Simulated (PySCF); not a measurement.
Ligands exchanged one at a time, Ge Br-OCH3. Gas-phase values, no solvent. One relaxed conformer stands for each flexible species; it need not be the lowest. Strings in code marks are SMILES.

All values below come from PBE-D3(BJ)/def2-TZVP // PBE0-D3(BJ)/def2-SVP (PySCF). All candidates: neutral, multiplicity 1. 

```yaml
LUMO: -2.43 eV
HOMO–LUMO gap: 4.51 eV
HOMO: -6.94 eV
```

Task: Name which member has these values.
A. `[Br][Ge]([Br])([Br])[Br]`
B. `C[O][Ge]([Br])([Br])[O]C` (C–O–Ge–Br torsion -179°, Br–Ge–O–C torsion 63°)
C. `C[O][Ge]([Br])([Br])[Br]` (C–O–Ge–Br torsion 60°)
D. `C[O][Ge]([O]C)([O]C)[O]C`

Result: B, `C[O][Ge]([Br])([Br])[O]C` (C–O–Ge–Br torsion -179°, Br–Ge–O–C torsion 63°). The others give `[Br][Ge]([Br])([Br])[Br]`: -3.73 eV, 3.76 eV, -7.49 eV; `C[O][Ge]([O]C)([O]C)[O]C`: -0.83 eV, 5.62 eV, -6.45 eV; `C[O][Ge]([Br])([Br])[Br]` (C–O–Ge–Br torsion 60°): -3.13 eV, 4.03 eV, -7.16 eV
